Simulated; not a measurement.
Worked example: zone-centre phonon calculation of HgSe (F-43m, 2 atoms in the cell).

Level of theory: PBE (plane waves, PAW).

```xyz
2
Lattice="0.0000 2.9911 2.9911 2.9911 0.0000 2.9911 2.9911 2.9911 0.0000" Properties=species:S:1:pos:R:3 pbc="T T T"
Hg     0.0000     0.0000     0.0000
Se     1.4955     1.4955     1.4955
```

Reference input (self-consistent single point, DFT, PBE, plane waves, default PAW files): kpoints.mp_grid.grid = 8 8 8; hamiltonian.xc = pbe; hamiltonian.pseudopotentials = {kind: paw} (the program's default PAW files); scf.occupations.method = fermi_dirac; scf.occupations.width = 0.02 eV. This run's input differs from it in these lines:

```diff
@@ -15,6 +15,4 @@
   occupations: { method: fermi_dirac, width: 0.02 }
-output:
-  forces: true
-  eigenvalues: true
-  stress: true
+phonons:
+  method: dfpt
```

Output (repeated stretches shortened):

```
SCF iter   1: F=—  HF=-19282.783378 eV  |F-HF|=—  |Δ(HF+E_count)|=         —  Δρ=1.18e-3  dr2=1.22e-3  ethr=1.77e-3  ⟨swp⟩=6.0  Hψ=5749  notcnv=0
all-band conjugate gradients solve this SCF's bands
preconditioner: auto → none
SCF iter   2: F=—  HF=-19282.784247 eV  |F-HF|=—  |Δ(HF+E_count)|=   8.69e-4  Δρ=4.66e-4  dr2=1.11e-4  ethr=3.39e-6  ⟨swp⟩=2.0  Hψ=2581  notcnv=0
   [... lines left out ...]
SCF iter   5: F=—  HF=-19282.784335 eV  |F-HF|=—  |Δ(HF+E_count)|=   6.09e-6  Δρ=9.18e-6  dr2=2.75e-8  ethr=5.73e-9  ⟨swp⟩=2.0  Hψ=1831  notcnv=0
SCF iter   6: F=—  HF=-19282.784335 eV  |F-HF|=—  |Δ(HF+E_count)|=   1.08e-7  Δρ=2.24e-6  dr2=1.89e-9  ethr=7.64e-11  ⟨swp⟩=2.0  Hψ=1830  notcnv=0
SCF iter   7: F=—  HF=-19282.784335 eV  |F-HF|=—  |Δ(HF+E_count)|=   8.10e-9  Δρ=2.89e-7  dr2=2.92e-11  ethr=5.24e-12  ⟨swp⟩=2.1  Hψ=1833  notcnv=0
SCF iter   8: F=-19282.784335 eV  HF=-19282.784335 eV  |F-HF|=7.28e-12  |Δ(HF+E_count)|=  3.27e-11  Δρ=6.89e-8  dr2=1.82e-12  ethr=1.00e-12  ⟨swp⟩=5.8  Hψ=5764  notcnv=0
SCF 1 converged in 8 iterations: F = -19282.784335 eV  dr2 = 1.82e-12
DFPT response loops at Γ: preconditioner auto → none (partly filled bands, converged f_vac=0.177); β = 0.50; Broyden in place of MSR1
Free energy (F): -19282.784335 eV
Internal energy: -19282.784185 eV  (E = F + TS)
E sigma→0 (E₀):  -19282.784260 eV
Entropy (-TS):   -0.000150 eV (-0.075 meV/atom)
Fermi energy:    9.739463 eV
--- Phonons (Γ-DFPT): 2 representative perturbations + reference, on 59 of 512 k-points (Σ response iterations 6) ---
  k mesh reduced under 8 symmetry operations, with k and −k counted as one. Each operation leaves every solved displacement unchanged or reverses it
  ASR residual: 3.358e-5 → 0.000e0 eV/Å²; symmetrization residual: 2.019e-7 eV/Å²
  ASR residual per site (eV/Å²): 1.91e-5 3.36e-5
  Γ frequencies (cm⁻¹): 0.00 0.00 0.00 151.10 151.10 151.10
  non-analytic LO–TO correction: not included (Born effective charges unavailable; polar crystals: no LO–TO splitting at Γ)
```

The run converged in 8 iterations. 

Summary of the result:
| Item | Result |
|---|---|
| Free energy E − TS (on the zero of these files) | -19282.7843 eV |
| Fermi level (on the code's own zero) | 9.74 eV |
| Zone-centre frequencies (cm⁻¹; negative means imaginary) | 0, 0, 0, 151, 151, 151 |

The starting cell has typed, rounded lattice constants, without a prior relaxation at this level. Its lattice was rescaled by a random factor within 2.5 % of one.

Keys are those of the program.
